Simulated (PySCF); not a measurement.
Gas-phase reaction: 4 GeH3 + 3 GeHCl3 → 5 GeH3Cl + 2 GeCl2

Energies from PySCF (xtb for GFN2), thermal terms from the rigid-rotor harmonic-oscillator model, ideal gas at 1 bar. † marks an energy on the PBE0/def2-TZVP geometry and frequencies; other levels use their own. 6-31G* has spherical d functions here. Open shells (unrestricted): GeH3 (multiplicity 2); the rest are closed-shell singlets. GFN2 has no spin-polarisation term. B3LYP is the form with VWN-RPA correlation. Ge: all electrons, no relativistic terms. GeH3: computed as isolated molecules; such fragments, hydroxides, amides, oligomers or adducts are transient or little studied in the gas. The harmonic model lacks anharmonicity and excited electronic states, which grow with temperature; levels with a mode under 35 cm⁻¹ are left out.

| level | ΔE electronic, kJ | ΔH°(298 K), kJ | ΔS°(298 K), J/K | ΔG°(800 K), kJ |
|---|---|---|---|---|
| B3LYP/6-31G* | -501 | -483 | 3 | -480 |
| B3LYP/def2-TZVP† | -494 | -477 | 3 | -474 |
| GFN2-xTB | -795 | -761 | -13 | -744 |
| M06-2X/def2-TZVP† | -400 | -383 | 3 | -380 |
| PBE/def2-SVP | -458 | -441 | 0 | -436 |
| r2SCAN/def2-TZVP† | -412 | -395 | 3 | -392 |
| LDA/def2-TZVP† | -480 | -463 | 3 | -459 |
ΔH° is lowest at GFN2-xTB and highest at M06-2X/def2-TZVP†. No reference value is set beside these.
